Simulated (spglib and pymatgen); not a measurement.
Space group C2/m (No. 12); a = 11.647 Å, b = 3.966 Å, c = 4.895 Å, α = γ = 90.00°, β = 104.13°

| atom | site | symmetry | x | y | z |
|---|---|---|---|---|---|
| Fe | 2a | 2/m | 0.0000 | 0.0000 | 0.0000 |
| Fe | 2c | 2/m | 0.5000 | 0.5000 | 0.5000 |
| Fe | 4i | m | 0.2059 | 0.0000 | 0.3643 |
| Ge | 4i | m | 0.3123 | 0.5000 | 0.1511 |
| Ge | 4i | m | 0.0687 | 0.5000 | 0.2926 |

### Question
Generate every atomic position in the conventional cell.

### Answer
16 atoms, in fractional coordinates:

```csv
atom,x,y,z
Fe,0.0000,0.0000,0.0000
Fe,0.5000,0.5000,0.0000
Fe,0.0000,0.0000,0.5000
Fe,0.5000,0.5000,0.5000
Fe,0.2059,0.0000,0.3643
Fe,0.2941,0.5000,0.6357
Fe,0.7059,0.5000,0.3643
Fe,0.7941,0.0000,0.6357
Ge,0.1877,0.0000,0.8489
Ge,0.3123,0.5000,0.1511
Ge,0.6877,0.5000,0.8489
Ge,0.8123,0.0000,0.1511
Ge,0.0687,0.5000,0.2926
Ge,0.4313,0.0000,0.7074
Ge,0.5687,0.0000,0.2926
Ge,0.9313,0.5000,0.7074
```

Coordinates from mp-22510 of the Materials Project (computed, not measured). Analysis: spglib and pymatgen, 0.01 Å.
